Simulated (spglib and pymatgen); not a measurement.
Simulated powder pattern, Cu Kα, λ = 1.54184 Å (kinematic, ideal powder, no thermal factors, no anomalous dispersion; the 14 strongest lines at most, above 1 %, up to 2θ = 90°):

```json
[
 {"2θ (°)": "25.76", "I/Imax (%)": "100"},
 {"2θ (°)": "29.84", "I/Imax (%)": "8.1"},
 {"2θ (°)": "33.46", "I/Imax (%)": "92"},
 {"2θ (°)": "39.82", "I/Imax (%)": "56"},
 {"2θ (°)": "48.04", "I/Imax (%)": "39"},
 {"2θ (°)": "50.54", "I/Imax (%)": "25"},
 {"2θ (°)": "52.96", "I/Imax (%)": "8.0"},
 {"2θ (°)": "55.31", "I/Imax (%)": "30"},
 {"2θ (°)": "59.81", "I/Imax (%)": "7.9"},
 {"2θ (°)": "68.26", "I/Imax (%)": "35"},
 {"2θ (°)": "72.30", "I/Imax (%)": "14"},
 {"2θ (°)": "78.19", "I/Imax (%)": "7.4"},
 {"2θ (°)": "82.04", "I/Imax (%)": "8.2"},
 {"2θ (°)": "83.96", "I/Imax (%)": "26"}
]
```

To which candidate does the pattern belong?
A) CdS, F-43m (No. 216), a = b = c = 5.8859 Å, α = β = γ = 90.00°
B) SmTl, Pm-3m (No. 221), a = b = c = 3.8698 Å, α = β = γ = 90.00°
C) Sm3S4, I-43d (No. 220), a = b = c = 8.4698 Å, α = β = γ = 90.00°
D) ZnS, F-43m (No. 216), a = b = c = 5.3874 Å, α = β = γ = 90.00°

C, Sm3S4, I-43d (No. 220), a = b = c = 8.4698 Å, α = β = γ = 90.00°

Other candidates: ZnS, DFT-relaxed, Materials Project mp-10695; CdS, DFT-relaxed, Materials Project mp-2469; SmTl, DFT-relaxed, Materials Project mp-11568.

Structure: Materials Project mp-2038, relaxed with DFT. By spglib and pymatgen, symprec 0.01 Å.
